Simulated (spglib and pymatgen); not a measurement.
A powder of Ba$_{2}$DyMoO$_{6}$ is cubic.

Simulated powder pattern, Cu Kα, λ = 1.54184 Å (kinematic, ideal powder, no thermal factors, no anomalous dispersion; the 18 strongest lines at most, above 1 %, up to 2θ = 90°):

```csv
2θ (°),I/Imax (%)
18.06,2.3
29.71,100
34.99,2.4
36.60,1.6
42.52,30
46.54,1.5
52.72,40
61.69,18
69.96,18
77.80,6.1
85.42,22
```

Problem. Index the lines and give the lattice centring and cell parameters.

Solution. With 1/d² = (h² + k² + l²)/a², the values of sin²θ stand in the ratios 3 : 8 : 11 : 12 : 16 : 19 : 24 : 32 : 40 : 48 : 56. Centring F, a = b = c = 8.505 Å, α = β = γ = 90.00°. Lines: 18.06° (111), 29.71° (220), 34.99° (311), 36.60° (222), 42.52° (400), 46.54° (331), 52.72° (422), 61.69° (440), 69.96° (620), 77.80° (444), 85.42° (642). The structure behind the pattern has space group Fm-3m (No. 225); the lines alone need not fix it.

Coordinates from mp-1206026 of the Materials Project (computed, not measured). Analysis: spglib and pymatgen, 0.01 Å.
